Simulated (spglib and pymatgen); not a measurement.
**Rb₈Zr(MoO₄)₆ in C2/m**

Space group C2/m (No. 12); a = 10.193 Å, b = 19.269 Å, c = 8.076 Å, α = γ = 90.00°, β = 107.81°

```
atom  site  symmetry       x       y       z
----  ----  --------  ------  ------  ------
Rb      4i         m  0.2080  0.0000  0.6501
Rb      4h         2  0.5000  0.1635  0.5000
Rb      8j         1  0.1904  0.3270  0.1057
Zr      2a       2/m  0.0000  0.0000  0.0000
Mo      8j         1  0.1008  0.1573  0.2917
Mo      4i         m  0.3886  0.0000  0.2062
O       8j         1  0.0113  0.0753  0.1946
O       8j         1  0.4913  0.2691  0.2280
O       8j         1  0.2401  0.1720  0.2090
O       8j         1  0.1686  0.1504  0.5228
O       8j         1  0.4900  0.0744  0.1952
O       4i         m  0.2174  0.0000  0.0301
O       4i         m  0.3501  0.0000  0.4052
```

### Question
How many optical modes are there at Γ, of which symmetry, and which show in IR and Raman spectra?

### Answer
Point group 2/m, 39 atoms in the primitive cell, 117 modes. Γ = 30Ag + 27Bg + 27Au + 33Bu. Acoustic: Au + 2Bu. IR active: 26Au + 31Bu. Raman active: 30Ag + 27Bg. Silent: none. (Labels as in phonopy's character tables, standard setting.)

Structure: Materials Project mp-1197988, relaxed with DFT. (spglib and pymatgen; tolerance 0.01 Å.)
